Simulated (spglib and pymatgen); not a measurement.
This cell was written in a non-standard basis with a shifted origin.

```xyz
16
Lattice="0.0000 -4.2743 3.8159 3.7016 -2.1371 7.6319 -3.7016 2.1371 3.8159" Properties=species:S:1:pos:R:3 pbc="T T T"
F      0.9016    -1.1117     3.5330
F      0.7912    -1.0480     7.3489
F     -0.4059    -3.2488     5.4409
F     -0.2955    -3.1851     9.2569
F     -0.4059    -3.1214    13.0728
F      2.0986    -3.1851     9.2569
F     -2.8000     1.1529     3.5330
F     -1.6030    -1.0479     7.3489
H     -0.8986     0.1722     1.6250
H     -2.3074     0.1721     7.3489
H     -0.1941    -1.0480     7.3489
H      0.6898    -3.1851     9.2568
H     -2.3074    -2.2680     7.3489
H      2.8031    -4.4052     9.2569
K      2.0986    -3.1851     6.3949
K     -1.6030    -1.0479     4.4870
```

What is the symmetry of this crystal? Give space group, standard cell and sites.

Trigonal, point group -3m, Pearson symbol hR16; the primitive cell holds 16 atoms. Sites, in one of the equivalent choices of origin:

Space group R-3c, hexagonal axes (No. 167); a = b = 7.403 Å, c = 11.448 Å, α = β = 90.00°, γ = 120.00°

| atom | site | symmetry | x | y | z |
|---|---|---|---|---|---|
| K | 6b | -3. | 0.0000 | 0.0000 | 0.0000 |
| H | 18e | .2 | 0.1903 | 0.1903 | 0.2500 |
| F | 18e | .2 | 0.3234 | 0.3234 | 0.2500 |
| F | 6a | 32 | 0.0000 | 0.0000 | 0.2500 |

Coordinates from mp-29331 of the Materials Project (computed, not measured). Analysis: spglib and pymatgen, 0.01 Å.
